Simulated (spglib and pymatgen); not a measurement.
Space group Pbam (No. 55); a = 5.932 Å, b = 11.503 Å, c = 3.540 Å, α = β = γ = 90.00°

```csv
atom,site,symmetry,x,y,z
Ho,4h,..m,0.3714,0.1501,0.5000
Al,4h,..m,0.3627,0.4100,0.5000
B,4g,..m,0.1139,0.0470,0.0000
B,4g,..m,0.1335,0.4693,0.0000
B,4g,..m,0.0268,0.1925,0.0000
B,4g,..m,0.2109,0.3127,0.0000
```

**Question.** Do the factor-group analysis of the Γ-point phonons.

**Answer.** Point group mmm, 24 atoms in the primitive cell, 72 modes. Γ = 12Ag + 12B1g + 6B2g + 6B3g + 6Au + 6B1u + 12B2u + 12B3u. Acoustic: B1u + B2u + B3u. IR active: 5B1u + 11B2u + 11B3u. Raman active: 12Ag + 12B1g + 6B2g + 6B3g. Silent: 6Au. (Labels as in phonopy's character tables, standard setting.)

**Question.** Can this crystal be polar, piezoelectric or chiral, and how many independent tensor components has it?

**Answer.** 
| Quantity | Result |
|---|---|
| Point group | mmm |
| Centre of inversion | yes |
| Chiral (Sohncke) group | no |
| Spontaneous polarisation | forbidden |
| Dielectric tensor | 3 independent; non-zero ε11, ε22, ε33 |
| Piezoelectric tensor | all zero |
| Elastic tensor | 9 independent; non-zero C11, C12, C13, C22, C23, C33, C44, C55, C66 |

(Cartesian frame: a along x, b in the xy plane; Voigt indices.)

Coordinates from mp-1212096 of the Materials Project (computed, not measured). By spglib and pymatgen, symprec 0.01 Å.
